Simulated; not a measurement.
A set of cells, compared by their band gap.

Cell A: PbO2 (rutile, P4₂/mnm), 6 atoms in the cell, k-point mesh 10×8×8 on the run's own vectors.
```xyz
6
Lattice="0.0000 0.0000 3.4412 5.0293 0.0000 0.0000 0.0000 5.0293 0.0000" Properties=species:S:1:pos:R:3 pbc="T T T"
Pb     0.0000     0.0000     0.0000
Pb     2.5147     2.5147     1.7206
O      1.5464     1.5464     0.0000
O      3.4829     3.4829     0.0000
O      0.9682     4.0611     1.7206
O      4.0611     0.9682     1.7206
```

Cell B: PbSO4 (Pnma), 24 atoms in the cell; this is a cell whose start was taken from, or built on, an entry of a structure database, and that this text hasn't matched to a measured one, k-point mesh 6×5×4 on the run's own vectors.
```yaml
crystal:
  lattice:
    - [0.00000, 5.46551, 0.00000]
    - [0.00000, 0.00000, 7.05922]
    - [8.57292, 0.00000, 0.00000]
  atoms:
    - { symbol: Pb, position: [0.25000, 0.16467, 0.18228] }
    - { symbol: Pb, position: [0.75000, 0.83533, 0.81772] }
    - { symbol: Pb, position: [0.75000, 0.66467, 0.31772] }
    - { symbol: Pb, position: [0.25000, 0.33533, 0.68228] }
    - { symbol: S, position: [0.75000, 0.18435, 0.43558] }
    - { symbol: S, position: [0.25000, 0.81565, 0.56442] }
    - { symbol: S, position: [0.25000, 0.68435, 0.06442] }
    - { symbol: S, position: [0.75000, 0.31565, 0.93558] }
    - { symbol: O, position: [0.75000, 0.09391, 0.59048] }
    - { symbol: O, position: [0.25000, 0.90609, 0.40952] }
    - { symbol: O, position: [0.25000, 0.59391, 0.90952] }
    - { symbol: O, position: [0.75000, 0.40609, 0.09048] }
    - { symbol: O, position: [0.75000, 0.04502, 0.30438] }
    - { symbol: O, position: [0.25000, 0.95498, 0.69562] }
    - { symbol: O, position: [0.25000, 0.54502, 0.19562] }
    - { symbol: O, position: [0.75000, 0.45498, 0.80438] }
    - { symbol: O, position: [0.97321, 0.30965, 0.41939] }
    - { symbol: O, position: [0.47321, 0.69035, 0.58061] }
    - { symbol: O, position: [0.02679, 0.80965, 0.08061] }
    - { symbol: O, position: [0.52679, 0.19035, 0.91939] }
    - { symbol: O, position: [0.02679, 0.69035, 0.58061] }
    - { symbol: O, position: [0.52679, 0.30965, 0.41939] }
    - { symbol: O, position: [0.97321, 0.19035, 0.91939] }
    - { symbol: O, position: [0.47321, 0.80965, 0.08061] }
```

All numbers come from an electronic-structure code, plane waves with PAW, the program's default PAW set, cutoff 500 eV. The structures are at rest with PBE+D3(BJ); other levels are single points on them. Neutral cells; Fermi-Dirac smearing of at most 0.05 eV in the solids, energies taken to zero width. The lattices are those relaxed with PBE+D3(BJ), so at other levels the solids can be strained. Larger cells are relaxed from a start prepared with the learned potential CHGNet, on a coarser mesh till forces fall under 0.03 eV/Å, which some starts already meet. No structure search was made; lower ones may exist. Spin-orbit coupling is left out. A dispersion term ran beside these levels; it doesn't touch the electrons. Gaps are highest filled to lowest empty Kohn-Sham level on the run's k-point mesh, states of defects and surfaces included; edges off the mesh make the true gap smaller, and under 0.08 eV counts as none; a gap is called direct where the least direct separation is within 0.02 eV of it.

Task: Predict the band gap (eV) of each cell with r2SCAN.

Result: 
```csv
system,r2SCAN
A,none
B,4.59
```

With r2SCAN the value of B exceeds that of A by 4.59 eV.
